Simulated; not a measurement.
Isomers of C4H8, B3LYP-D3(BJ)/def2-TZVP minima from an xTB search, which can miss the lowest.
Isomer 1, SMILES C=C(C)C (charge 0, multiplicity 1):
```xyz
12

C      0.935    -1.136    -0.481
C      0.131    -0.160    -0.068
C     -1.364    -0.254    -0.175
C      0.660     1.110     0.537
H      0.542    -2.047    -0.915
H      2.012    -1.056    -0.399
H     -1.679    -1.198    -0.618
H     -1.830    -0.163     0.811
H     -1.761     0.564    -0.784
H      0.271     1.247     1.551
H      1.748     1.114     0.583
H      0.335     1.980    -0.042
```
Isomer 2, SMILES C/C=C/C (charge 0, multiplicity 1):
```xyz
12

C      1.9345    -0.0712    -0.2318
C      0.5701    -0.0693     0.3822
C     -0.5701     0.0691    -0.2850
C     -1.9345     0.0712     0.3291
H      1.8841     0.0568    -1.3142
H      2.4606    -1.0078    -0.0244
H      2.5538     0.7328     0.1771
H      0.5288    -0.1923     1.4627
H     -0.5288     0.1921    -1.3655
H     -2.5539    -0.7327    -0.0799
H     -2.4605     1.0079     0.1216
H     -1.8841    -0.0568     1.4114
```

Correlated levels freeze the cores. MP2 and its Hartree–Fock in cc-pVQZ are density fitted.

Codes used: the program. Values without a source in brackets are computed.

The energy of isomer 2 above isomer 1 is E(isomer 2) − E(isomer 1). Total energies (hartree):

```csv
level,isomer 2,isomer 1
HF/cc-pVTZ,-156.1678111,-156.1685551
MP2/cc-pVTZ,-156.8516952,-156.8538476
HF/cc-pVQZ,-156.1778390,-156.1786294
MP2/cc-pVQZ,-156.9034664,-156.9057189
CCSD(T)/cc-pVTZ,-156.9253869,-156.9271830
```

**Question.** Work out the energy of isomer 2 above isomer 1 at the basis-set limit: extrapolate the MP2 correlation part as X⁻³, take Hartree–Fock from the larger set, and add the CCSD(T) − MP2 difference of cc-pVTZ.

**Answer.** 
1. Differences (1 hartree = 627.509 kcal/mol): HF/cc-pVTZ 0.467; MP2/cc-pVTZ 1.351; HF/cc-pVQZ 0.496; MP2/cc-pVQZ 1.413; CCSD(T)/cc-pVTZ 1.127.
2. Correlation parts, MP2 less HF: 0.884 in cc-pVTZ (X = 3), 0.917 in cc-pVQZ (X = 4).
3. Limit (4³·(0.917) − 3³·(0.884))/(4³ − 3³) = 0.942; with HF/cc-pVQZ it gives 1.438.
4. CCSD(T) less MP2 in cc-pVTZ: -0.224.
Result: 1.21 kcal/mol, against 1.35 at MP2/cc-pVTZ. It is an estimate of this method's limit, not of the exact value.
